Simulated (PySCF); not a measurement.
Gas-phase reaction: 2 GeF₄ + H₂ = 2 GeHF₃ + F₂

Method: PySCF energies plus ideal-gas RRHO corrections (1 bar). † marks an energy on the PBE0/def2-TZVP geometry and frequencies; other levels use their own. CCSD(T) freezes the core. All species are closed-shell singlets. Ge: all electrons, no relativistic terms. GeHF₃: computed as isolated molecules; such fragments, hydroxides, amides, oligomers or adducts are transient or little studied in the gas. CCSD(T) isn't extrapolated to the basis-set limit; its ΔH°(298 K) is 593.8 kJ in def2-SVP and 618.8 kJ in def2-TZVPP. The harmonic model lacks anharmonicity and excited electronic states, which grow with temperature; levels with a mode under 35 cm⁻¹ are left out.

```csv
level,"ΔE electronic, kJ","ΔH°(298 K), kJ","ΔS°(298 K), J/K","ΔG°(600 K), kJ"
CCSD(T)/def2-SVP†,590,594,55,563
CCSD(T)/def2-TZVPP†,615,619,55,588
HF/def2-TZVP†,656,660,55,629
PBE/def2-TZVP†,562,566,55,535
PBE0/def2-TZVP,590,594,55,564
r2SCAN/def2-TZVP†,605,609,55,579
ωB97M-V/def2-TZVP†,601,605,55,574
```
ΔH° is lowest at PBE/def2-TZVP† and highest at HF/def2-TZVP†. No reference value is set beside these.
